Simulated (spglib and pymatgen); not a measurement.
K3NaBe2F8: a form to analyse

An unreduced description of a crystal follows.

```
CELL_PARAMETERS angstrom
     -2.83808    -4.91570    -7.36390
      0.00000     0.00000    -7.36390
      2.83808    -4.91570     0.00000
ATOMIC_POSITIONS crystal
  Be 0.11079 0.88528 0.77827
  Be 0.77746 0.68103 0.44494
  F  0.81126 0.10557 0.92803
  F  0.26055 0.65628 0.47874
  F  0.26055 0.65628 0.92803
  F  0.62769 0.91002 0.74446
  F  0.62769 0.91002 0.29517
  F  0.11079 0.09193 0.77827
  F  0.77746 0.47438 0.44494
  F  0.07698 0.46073 0.29517
  K  0.77746 0.12670 0.44494
  K  0.11079 0.43961 0.77827
  K  0.44412 0.78315 0.11160
  Na 0.44412 0.28315 0.11160
```

What is the symmetry of this crystal? Give space group, standard cell and sites.

Trigonal, point group -3m, Pearson symbol hP14; the primitive cell holds 14 atoms. Sites, in one of the equivalent choices of origin:

Space group P-3m1 (No. 164); a = b = 5.676 Å, c = 7.364 Å, α = β = 90.00°, γ = 120.00°

```csv
atom,site,symmetry,x,y,z
K,2d,3m.,0.6667,0.3333,0.3231
K,1a,-3m.,0.0000,0.0000,0.0000
Na,1b,-3m.,0.0000,0.0000,0.5000
Be,2d,3m.,0.3333,0.6667,0.2312
F,2d,3m.,0.3333,0.6667,0.0246
F,6i,.m.,0.1836,0.3671,0.3104
```

The structure is the DFT-relaxed one (GGA, GGA+U or r2SCAN) of Materials Project entry mp-1211627. (spglib and pymatgen; tolerance 0.01 Å.)
